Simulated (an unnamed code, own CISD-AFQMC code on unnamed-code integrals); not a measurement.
H2Si2, SMILES `[Si]=[SiH2]` (lower singlet) (charge 0, multiplicity 1). This singlet lies 0.44 eV below the relaxed triplet at the level composite: frozen-core CCSD(T) with HF/cc-pVQZ and the correlation energy extrapolated as X^-3 from cc-pVTZ and cc-pVQZ, plus phaseless AFQMC minus CCSD(T) in cc-pVTZ // B3LYP-D3(BJ)/def2-TZVP (unnamed code).

Cartesian coordinates (Å):
```xyz
4

Si     2.0622     0.0221     0.0095
Si    -0.1362    -0.0468    -0.0007
H     -0.9249    -1.3033    -0.0052
H     -1.0024     1.1576    -0.0037
```
Charge 0, spin multiplicity 1.

Frozen-core energies in cc-pVDZ from the unnamed code at a geometry from B3LYP-D3(BJ)/def2-TZVP; the HF reference has <S^2> = 0.00 (restricted, and unstable towards unrestricted orbitals) and the T1 diagnostic is 0.020.

```csv
level,energy (Ha)
HF,-578.91964
MP2,-579.09082
CCSD,-579.13120
CCSD(T),-579.14003
```

Question: Estimate the energies of CCSDT, CCSDT(Q), phaseless AFQMC, CISD trial (own CISD-AFQMC code on the unnamed code integrals; ±0.40 mHa) and CCSDTQ, and give each level's difference from CCSDTQ.

Answer: 
```
level                                                                             energy (Ha)  difference from CCSDTQ (mHa)
--------------------------------------------------------------------------------  -----------  ----------------------------
MP2                                                                                -579.09082                         51.41
CCSD                                                                               -579.13120                         11.03
CCSD(T)                                                                            -579.14003                          2.19
CCSDT                                                                              -579.14148                          0.75
CCSDT(Q)                                                                           -579.14218                          0.05
phaseless AFQMC, CISD trial (own CISD-AFQMC code on the unnamed code integrals; ±0.40 mHa)   -579.14088                          1.35
CCSDTQ                                                                             -579.14223                          0.00
```
